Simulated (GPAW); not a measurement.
# A self-consistent single point of Ta3N (P1, 4 atoms in the cell) with GPAW

Method: PBEsol, GPAW PAW datasets PBEsol (made by gpaw-setup) (plane waves; GPAW 25.7.0).

This input was run:

```python
from ase import Atoms
from ase.units import GPa
from gpaw import GPAW, PW, FermiDirac

atoms = Atoms(['Ta', 'Ta', 'Ta', 'N'],
              cell=[[3.032220, 0.000000, 0.000000],
                    [-1.516110, 2.625980, 0.000000],
                    [0.000000, 0.000000, 7.524140]],
              scaled_positions=[[0.027401, -0.005929, 0.493892],
                                [0.330159, 0.670416, 0.166997],
                                [0.653297, 0.310955, 0.834129],
                                [-0.010857, 0.024557, 0.004982]],
              pbc=True)

calc = GPAW(mode=PW(900),
            xc='PBEsol',
            kpts={'size': (8, 8, 3), 'gamma': True},
            occupations=FermiDirac(0.1),
            nbands=-8,
            symmetry={'symmorphic': False, 'tolerance': 0.0005},
            maxiter=150,
            txt='-')

atoms.calc = calc

energy = atoms.get_potential_energy()
print('Energy (eV):', round(energy, 6))
forces = atoms.get_forces()
print('Forces (eV/Ang):')
print(forces.round(5))
stress = atoms.get_stress()
print('Stress (GPa, Voigt):', (stress / GPa).round(4))
```

Output (repeated stretches shortened):

```
Input parameters:
  kpts: {gamma: True,
         size: (8, 8, 3)}
  maxiter: 150
  mode: {ecut: 900.0000000000001,
         name: pw}
  nbands: -8
  occupations: {fixmagmom: False,
                name: fermi-dirac,
                width: 0.1}
  symmetry: {symmorphic: False,
             tolerance: 0.0005}
  xc: PBEsol

species:
  Ta:
    name: Tantalum
    Z: 73.0
    valence: 13
    core: 60
    charge: 0.0
    file: Ta.PBEsol.gz

    # Using partial waves for Ta as LCAO basis

  N:
    name: Nitrogen
    Z: 7.0
    valence: 5
    core: 2
    charge: 0.0
    file: N.PBEsol.gz

    # Using partial waves for N as LCAO basis

Reference energy: -1273614.391017  # eV

Spin-paired calculation

Convergence criteria:
 Maximum [total energy] change in last 3 cyles: 0.0005 eV / valence electron
 Maximum integral of absolute [dens]ity change: 0.0001 electrons / valence electron
 Maximum integral of absolute [eigenst]ate change: 4e-08 eV^2 / valence electron
 Maximum number of scf [iter]ations: 150

Symmetries present (total): 1
Symmetries with fractional translations: 0
192 k-points: 8 x 8 x 3 Monkhorst-Pack grid + [1/16,1/16,0.000000]
98 k-points in the irreducible part of the Brillouin zone
       k-points in crystal coordinates                weights
   0:     0.00000000    0.00000000    0.00000000          1/192
   1:     0.00000000    0.00000000    0.33333333          2/192
   2:     0.00000000    0.12500000   -0.33333333          2/192
   [... 7 lines left out ...]
          ...
  97:     0.50000000    0.50000000    0.33333333          2/192

Wave functions: Plane wave expansion
  Cutoff energy: 900.000 eV
  Number of coefficients (min, max): 3648, 3691
  Pulay-stress correction: 0.000000 eV/Ang^3 (de/decut=0.000000)

Occupation numbers: Fermi-Dirac:
  width: 0.1000  # eV

Eigensolver

Densities:
  Coarse grid: 21*21*54 grid
  Fine grid: 42*42*108 grid
  Total Charge: 0.000000

Density mixing:
  Method: separate
  Backend: pulay
  Linear mixing parameter: 0.05
  old densities: 5
  Damping of long wavelength oscillations: 50

Hamiltonian:
  XC and Coulomb potentials evaluated on a 42*42*108 grid
  External potential:
    NoExternalPotential

XC parameters: PBEsol with 2 nearest neighbor stencil

Number of atoms: 4
Number of atomic orbitals: 43
Number of bands in calculation: 30
Number of valence electrons: 44
Bands to converge: occupied

Density initialized from atomic densities
  30 bands from LCAO basis set

Atomic positions and initial magnetic moments

Positions:
   0 Ta     0.092075   -0.015569    3.716113    ( 0.0000,  0.0000,  0.0000)
   1 Ta    -0.015310    1.760499    1.256509    ( 0.0000,  0.0000,  0.0000)
   2 Ta     1.509498    0.816562    6.276103    ( 0.0000,  0.0000,  0.0000)
   3 N     -0.070152    0.064486    0.037485    ( 0.0000,  0.0000,  0.0000)

Unit cell:
           periodic     x           y           z      points  spacing
  1. axis:    yes    3.032220    0.000000    0.000000    21     0.1250
  2. axis:    yes   -1.516110    2.625980    0.000000    21     0.1250
  3. axis:    yes    0.000000    0.000000    7.524140    54     0.1393

  Lengths:   3.032220   3.032220   7.524140
  Angles:   90.000000  90.000000 119.999996

Effective grid spacing dv^(1/3) = 0.1360

     iter     time        total  log10-change:
                         energy   eigst   dens
iter:   1 --:--:--   -44.256847
iter:   2 --:--:--   -43.789526   -1.10  -1.15
iter:   3 --:--:--   -42.568351   -0.54  -1.20
iter:   4 --:--:--   -42.536671   -1.35  -1.48
iter:   5 --:--:--   -42.523376   -2.25  -1.55
iter:   6 --:--:--   -42.497068   -1.44  -1.60
iter:   7 --:--:--   -42.505058   -2.23  -2.20
iter:   8 --:--:--   -42.493583c  -2.52  -2.26
iter:   9 --:--:--   -42.488643c  -2.43  -2.51
iter:  10 --:--:--   -42.486220c  -3.56  -2.63
iter:  11 --:--:--   -42.486309c  -3.81  -2.90
iter:  12 --:--:--   -42.485926c  -4.50  -2.98
iter:  13 --:--:--   -42.485713c  -4.20  -3.08
iter:  14 --:--:--   -42.485707c  -5.00  -3.61
iter:  15 --:--:--   -42.485697c  -6.17  -3.79
iter:  16 --:--:--   -42.485711c  -5.98  -3.82
iter:  17 --:--:--   -42.485703c  -6.56  -4.11c
iter:  18 --:--:--   -42.485705c  -7.67c -4.23c

Converged after 18 iterations.

Dipole moment: (0.421233, -1.759484, -2.922348) |e|*Ang

Energy contributions relative to reference atoms: (reference = -1273614.391017)

Kinetic:        +27.213984
Potential:      -30.633749
External:        +0.000000
XC:             -38.413972
Entropy (-ST):   -0.094386
Local:           -0.604775
SIC:             +0.000000
--------------------------
Free energy:    -42.532898
Extrapolated:   -42.485705

Showing only first 2 kpts
 Kpt  Band  Eigenvalues  Occupancy
  0    20     11.83074    1.99365
  0    21     11.93014    1.98294
  0    22     12.67324    0.12885
  0    23     12.77086    0.05058

  1    20     11.95229    1.97875
  1    21     11.99153    1.96870
  1    22     12.90315    0.01373
  1    23     12.97944    0.00642

Fermi level: 12.40568

No gap
No difference between direct/indirect transitions
Energy (eV): -42.485705

Forces in eV/Ang:
  0 Ta   -0.09371    0.03700    0.66408
  1 Ta   -0.35882    0.37092    0.77882
  2 Ta   -0.52684    0.84585   -0.91069
  3 N     0.98341   -1.25881   -0.53465

Stress tensor:
     0.023365     0.000596    -0.005153
     0.000596     0.025747     0.005329
    -0.005153     0.005329     0.030904
Stress (GPa, Voigt): [ 3.7436  4.1251  4.9514  0.8538 -0.8257  0.0956]
```

The run converged in 18 iterations. GPAW prints stress with tension positive.

At such cutoffs GPAW's stress carries a finite-basis (Pulay) error, which enters relaxed cells too; its log prints stress with tension positive.

The starting cell comes from a database of computed structures (which also holds hypothetical and non-ambient phases and stackings), without a prior relaxation at this level. Its atoms were displaced at random from the sites of space group no. 164. Spin-orbit coupling is off. Spin polarisation is off. Forces in this geometry exceed 1 eV/Å.

Cost on one core of a shared machine: roughly 2 min.
